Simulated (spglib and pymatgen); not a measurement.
NdCoSi2 in Cmcm

Space group Cmcm (No. 63); a = 4.157 Å, b = 16.314 Å, c = 4.041 Å, α = β = γ = 90.00°

| atom | site | symmetry | x | y | z |
|---|---|---|---|---|---|
| Nd | 4c | m2m | 0.0000 | 0.1077 | 0.7500 |
| Co | 4c | m2m | 0.0000 | 0.6818 | 0.2500 |
| Si | 4c | m2m | 0.0000 | 0.2501 | 0.2500 |
| Si | 4c | m2m | 0.0000 | 0.5441 | 0.2500 |

Task: What layers does a cut along (010) meet, and what is the surface unit cell?

Result: Surface mesh 4.041 Å × 4.157 Å, angle 90.0°, area 16.80 Å². The stacking repeats (up to a lateral shift) every 8.157 Å. Layers (atoms within 0.1 Å grouped), per mesh:

```tsv
layer	height (Å)	atoms	gap to next (Å)
1	0.00	Si	1.04
2	1.04	Nd	1.21
3	2.25	Co	1.11
4	3.36	Si2	1.11
5	4.47	Co	1.21
6	5.68	Nd	1.04
7	6.72	Si	1.44
```

Coordinates from mp-5170 of the Materials Project (computed, not measured). Worked out with spglib and pymatgen to 0.01 Å.
